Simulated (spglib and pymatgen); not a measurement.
Space group Pm-3 (No. 200); a = 5.7446 Å, b = 5.7446 Å, c = 5.7446 Å, α = 90.00°, β = 90.00°, γ = 90.00°

```json
[
 {"atom": "Na", "site": "1b", "symmetry": "m-3.", "x": "0.5000", "y": "0.5000", "z": "0.5000"},
 {"atom": "Tm", "site": "1a", "symmetry": "m-3.", "x": "0.0000", "y": "0.0000", "z": "0.0000"},
 {"atom": "Pd", "site": "6f", "symmetry": "mm2..", "x": "0.0000", "y": "0.5000", "z": "0.2502"},
 {"atom": "O", "site": "8i", "symmetry": ".3.", "x": "0.2386", "y": "0.2386", "z": "0.2386"}
]
```

Problem. Generate every atomic position in the conventional cell.

Solution. 16 atoms, in fractional coordinates:

| atom | x | y | z |
|---|---|---|---|
| Na | 0.5000 | 0.5000 | 0.5000 |
| Tm | 0.0000 | 0.0000 | 0.0000 |
| Pd | 0.0000 | 0.5000 | 0.2502 |
| Pd | 0.0000 | 0.5000 | 0.7498 |
| Pd | 0.2502 | 0.0000 | 0.5000 |
| Pd | 0.5000 | 0.2502 | 0.0000 |
| Pd | 0.5000 | 0.7498 | 0.0000 |
| Pd | 0.7498 | 0.0000 | 0.5000 |
| O | 0.2386 | 0.2386 | 0.2386 |
| O | 0.2386 | 0.2386 | 0.7614 |
| O | 0.2386 | 0.7614 | 0.2386 |
| O | 0.2386 | 0.7614 | 0.7614 |
| O | 0.7614 | 0.2386 | 0.2386 |
| O | 0.7614 | 0.2386 | 0.7614 |
| O | 0.7614 | 0.7614 | 0.2386 |
| O | 0.7614 | 0.7614 | 0.7614 |

Structure: Materials Project mp-1209959, relaxed with DFT. Analysis: spglib and pymatgen, 0.01 Å.
